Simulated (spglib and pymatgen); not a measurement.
**Tb(SiRu)2 in I4/mmm**

Space group I4/mmm (No. 139); a = b = 4.168 Å, c = 9.550 Å, α = β = γ = 90.00°

```
atom  site  symmetry       x       y       z
----  ----  --------  ------  ------  ------
Tb      2a     4/mmm  0.0000  0.0000  0.0000
Si      4e       4mm  0.0000  0.0000  0.3672
Ru      4d      -4m2  0.0000  0.5000  0.2500
```

Question: Generate every atomic position in the conventional cell.

Answer: 10 atoms, in fractional coordinates:

| atom | x | y | z |
|---|---|---|---|
| Tb | 0.0000 | 0.0000 | 0.0000 |
| Tb | 0.5000 | 0.5000 | 0.5000 |
| Si | 0.0000 | 0.0000 | 0.3672 |
| Si | 0.0000 | 0.0000 | 0.6328 |
| Si | 0.5000 | 0.5000 | 0.1328 |
| Si | 0.5000 | 0.5000 | 0.8672 |
| Ru | 0.0000 | 0.5000 | 0.2500 |
| Ru | 0.0000 | 0.5000 | 0.7500 |
| Ru | 0.5000 | 0.0000 | 0.2500 |
| Ru | 0.5000 | 0.0000 | 0.7500 |

Coordinates from mp-3678 of the Materials Project (computed, not measured). Analysis: spglib and pymatgen, 0.01 Å.
